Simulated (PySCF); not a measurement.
Si(H)(F)(vinyl)(NH2) (C2H6FNSi), SMILES C=C[SiH](N)F.

Geometry optimised at ωB97X-D3(BJ)/def2-SVP. The structure was generated by enumeration, and PubChem lists no compound with its InChIKey, so it may never have been made. One conformer was computed; it need not be the lowest.

These are TDA-ωB97X/def2-SVPD in PySCF values and carry that method's errors.

Vertical excitations. Isolated molecule, no solvent.

**Question.** List the lowest excited states. (The exact figures need the calculation; the answer reports its results.)

**Answer.** 
| state | energy (eV) | λ (nm) | f | main pairs |
|---|---|---|---|---|
| S1 | 6.89 | 180 | 0.010 | HOMO−2→LUMO 80 % |
| S2 | 7.22 | 172 | 0.037 | HOMO→LUMO 44 %, HOMO−1→LUMO 26 %, HOMO−1→LUMO+1 9 % |
| S3 | 7.76 | 160 | 0.588 | HOMO−1→LUMO 44 %, HOMO→LUMO 41 % |
| S4 | 8.17 | 152 | 0.026 | HOMO−1→LUMO+1 26 %, HOMO−1→LUMO 15 %, HOMO→LUMO+1 14 %, HOMO→LUMO+2 13 % |
| S5 | 8.24 | 151 | 0.094 | HOMO→LUMO+1 34 %, HOMO→LUMO+2 21 %, HOMO−1→LUMO+2 16 %, HOMO−1→LUMO+1 16 % |
| S6 | 8.76 | 142 | 0.009 | HOMO−4→LUMO 38 %, HOMO−3→LUMO 27 %, HOMO−5→LUMO 11 % |
| S7 | 9.03 | 137 | 0.020 | HOMO−1→LUMO+2 16 %, HOMO−1→LUMO+5 12 %, HOMO→LUMO+4 10 %, HOMO−1→LUMO+3 8 % |
| S8 | 9.07 | 137 | 0.026 | HOMO→LUMO+3 26 %, HOMO→LUMO+2 16 %, HOMO−1→LUMO+3 11 %, HOMO−2→LUMO+2 7 % |
| S9 | 9.17 | 135 | 0.052 | HOMO→LUMO+3 26 %, HOMO−1→LUMO+3 19 %, HOMO−1→LUMO+4 8 %, HOMO−1→LUMO+6 7 % |
| S10 | 9.22 | 135 | 0.022 | HOMO−2→LUMO+1 27 %, HOMO−2→LUMO+2 23 %, HOMO→LUMO+2 10 %, HOMO−1→LUMO+3 7 % |
| T1 | 4.31 | 288 | 0 | HOMO→LUMO 50 %, HOMO−1→LUMO 35 % |
| T2 | 6.29 | 197 | 0 | HOMO−2→LUMO 82 % |
| T3 | 6.94 | 179 | 0 | HOMO−1→LUMO 34 %, HOMO→LUMO 27 %, HOMO−1→LUMO+1 9 %, HOMO→LUMO+1 8 % |
| T4 | 7.98 | 155 | 0 | HOMO→LUMO+2 18 %, HOMO−1→LUMO+2 18 %, HOMO−1→LUMO 11 %, HOMO−1→LUMO+1 9 % |
Triplets are in the Tamm–Dancoff approximation.
